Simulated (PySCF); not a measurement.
Gas-phase reaction: H2S2 + 3 C4H6 (butadiene) → 2 (CH3)2S + 4 C2H2 (acetylene)

Computed with PySCF (xtb for GFN2) and rigid-rotor harmonic-oscillator thermochemistry at 1 bar. † marks an energy on the PBE0/def2-TZVP geometry and frequencies; other levels use their own. CCSD(T) freezes the core. All species are closed-shell singlets. No R ln 2 is added for the mirror-image form of H2S2. CCSD(T) isn't extrapolated to the basis-set limit; its ΔH°(298 K) is 529.5 kJ in def2-SVP and 488.6 kJ in def2-TZVPP. The harmonic model lacks anharmonicity and excited electronic states, which grow with temperature; levels with a mode under 35 cm⁻¹ are left out. Internal rotation in H2S2, C4H6 (butadiene), (CH3)2S is treated as a harmonic vibration of one conformer, which makes the entropy rough.

ΔH° and ΔS° at 298 K: BLYP/def2-TZVP† 495 kJ, 286 J/K; CCSD(T)/def2-TZVPP† 489 kJ, 286 J/K; GFN2-xTB 514 kJ, 290 J/K.

Problem. With the heat capacities included, give log10 K (1 bar) at 500, 1000, 1600, 1800, 2500 K from BLYP/def2-TZVP†, CCSD(T)/def2-TZVPP†, GFN2-xTB.

Solution. 
```csv
T (K),BLYP/def2-TZVP†,CCSD(T)/def2-TZVPP†,GFN2-xTB
500,-36.6,-35.9,-38.3
1000,-10.2,-9.9,-11.1
1600,-0.4,-0.2,-1.0
1800,1.4,1.6,0.9
2500,5.4,5.5,4.9
```
